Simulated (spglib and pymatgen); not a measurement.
Space group R-3, hexagonal axes (No. 148); a = b = 9.5496 Å, c = 9.7505 Å, α = β = 90.00°, γ = 120.00°

| atom | site | symmetry | x | y | z |
|---|---|---|---|---|---|
| Co | 3a | -3. | 0.0000 | 0.0000 | 0.0000 |
| Si | 3b | -3. | 0.0000 | 0.0000 | 0.5000 |
| H | 18f | 1 | 0.0932 | 0.2954 | 0.1107 |
| H | 18f | 1 | 0.1810 | 0.0182 | 0.2210 |
| O | 18f | 1 | 0.0055 | 0.1830 | 0.1227 |
| F | 18f | 1 | 0.1688 | 0.0684 | 0.3980 |

Primitive lattice vectors (Å):
```
 4.7748   2.7567   3.2502
-4.7748   2.7567   3.2502
 0.0000  -5.5135   3.2502
```

Question: Compute the reciprocal basis b1, b2, b3 (a_i·b_j = 2π δ_ij).

Answer: rows in 1/Å:
```
 0.6580   0.3799   0.6444
-0.6580   0.3799   0.6444
 0.0000  -0.7597   0.6444
```

Zone volume 0.9663 Å⁻³.

Question: Reduce the Γ-centred 7×7×7 Monkhorst–Pack mesh by symmetry and time reversal: how many points are left?

Answer: 60 of 343.

The structure is the DFT-relaxed one (GGA, GGA+U or r2SCAN) of Materials Project entry mp-24122. Analysis: spglib and pymatgen, 0.01 Å.
